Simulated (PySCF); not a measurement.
CF3O3S, SMILES FC(F)(F)S(=O)(=O)[O] (connectivity only; charge and spin as stated), charge -1, multiplicity 1. Atoms are numbered in the order given.

```xyz
8

O      1.2483     0.7207    -1.2406
S      0.0000     0.0000    -0.9236
O     -1.2483     0.7207    -1.2406
O      0.0000    -1.4414    -1.2406
C      0.0000     0.0000     0.9484
F      0.0000     1.2450     1.4394
F      1.0782    -0.6225     1.4394
F     -1.0782    -0.6225     1.4394
```
Charge -1, spin multiplicity 1.

The structure is a stationary point at PBE0-D3(BJ)/def2-SVPD. The multiplicity is an assumed one; no other spin state was optimised. The isomer is the one that the SMILES or the coordinates give; other isomers of the formula were not compared.

All values below come from PySCF with PBE/pcSseg-1.

GIAO shieldings, no solvent; atoms alike by connectivity are averaged. δ = σ(ref) − σ: ¹⁷O against H2O (σ = 334.3 ppm); ³³S against H2S (σ = 706.5 ppm); ¹³C against TMS (σ = 182.0 ppm); ¹⁹F against CFCl3 (σ = 133.6 ppm), references at their B3LYP-D3(BJ)/def2-TZVP geometries, non-relativistic.

Computed chemical shifts:
| nucleus | atoms | count | δ (ppm) |
|---|---|---|---|
| ¹⁷O | O1, O3, O4 | 3 | 246.1 |
| ³³S | S2 | 1 | 542.8 |
| ¹³C | C5 | 1 | 135.8 |
| ¹⁹F | F6, F7, F8 | 3 | -125.8 |
